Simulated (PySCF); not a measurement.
Gas-phase reaction: 2 HCl + CCl → CH2Cl + 2 Cl

Method: PySCF energies plus ideal-gas RRHO corrections (1 bar). † marks an energy on the PBE0/def2-TZVP geometry and frequencies. CCSD(T) freezes the core. Open shells (unrestricted): CCl (multiplicity 2, electronic degeneracy 4), CH2Cl (multiplicity 2), Cl (multiplicity 2, electronic degeneracy 6); the rest are closed-shell singlets. Spin-orbit splitting is ignored; it lowers the true energy and changes the entropy of CCl, Cl. B3LYP is the form with VWN-RPA correlation. CH2Cl: computed as isolated molecules; such fragments, hydroxides, amides, oligomers or adducts are transient or little studied in the gas. CCSD(T) isn't extrapolated to the basis-set limit; its ΔH°(298 K) is 65.9 kJ in def2-SVP and 104.4 kJ in def2-TZVPP. The harmonic model lacks anharmonicity and excited electronic states, which grow with temperature; levels with a mode under 35 cm⁻¹ are left out.

ΔH° and ΔS° at 298 K: B3LYP/def2-TZVP† 91 kJ, -16 J/K; CCSD(T)/def2-SVP† 66 kJ, -16 J/K; CCSD(T)/def2-TZVPP† 104 kJ, -16 J/K.

Task: With the heat capacities included, give log10 K (1 bar) at 600, 1200, 1400, 1600, 1800 K from B3LYP/def2-TZVP†, CCSD(T)/def2-SVP†, CCSD(T)/def2-TZVPP†.

Result: 
```csv
T (K),B3LYP/def2-TZVP†,CCSD(T)/def2-SVP†,CCSD(T)/def2-TZVPP†
600,-8.8,-6.6,-9.9
1200,-4.7,-3.6,-5.3
1400,-4.1,-3.2,-4.6
1600,-3.6,-2.8,-4.1
1800,-3.3,-2.6,-3.7
```
